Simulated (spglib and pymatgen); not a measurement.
Space group P6₃/m (No. 176); a = b = 7.098 Å, c = 10.198 Å, α = β = 90.00°, γ = 120.00°

```tsv
atom	site	symmetry	x	y	z
Rb	4f	3..	0.3333	0.6667	0.0608
Si	6h	m..	0.3842	0.2447	0.2500
Sn	2b	-3..	0.0000	0.0000	0.0000
O	12i	1	0.2573	0.2217	0.1140
O	6h	m..	0.4976	0.0886	0.2500
```

### Question
Which reflections appear in the electron diffraction pattern down [210]?

### Answer
one of each Friedel pair, out to 0.60 1/Å (kinematic intensities, thin crystal, no double diffraction; above 0.5 % of the strongest):

| hkl | g (1/Å) | d (Å) | I (%) |
|---|---|---|---|
| 002 | 0.196 | 5.099 | 1.5 |
| 1 -2 0 | 0.282 | 3.549 | 53 |
| 1 -2 1 | 0.298 | 3.352 | 14 |
| 1 -2 -1 | 0.298 | 3.352 | 14 |
| 1 -2 2 | 0.343 | 2.913 | 100 |
| 1 -2 -2 | 0.343 | 2.913 | 100 |
| 004 | 0.392 | 2.549 | 36 |
| 1 -2 3 | 0.407 | 2.455 | 2.1 |
| 1 -2 -3 | 0.407 | 2.455 | 2.1 |
| 1 -2 4 | 0.483 | 2.071 | 8.6 |
| 1 -2 -4 | 0.483 | 2.071 | 8.6 |
| 2 -4 0 | 0.564 | 1.775 | 49 |
| 006 | 0.588 | 1.700 | 39 |
| 2 -4 2 | 0.597 | 1.676 | 14 |
| 2 -4 -2 | 0.597 | 1.676 | 14 |

Coordinates from mp-17382 of the Materials Project (computed, not measured). (spglib and pymatgen; tolerance 0.01 Å.)
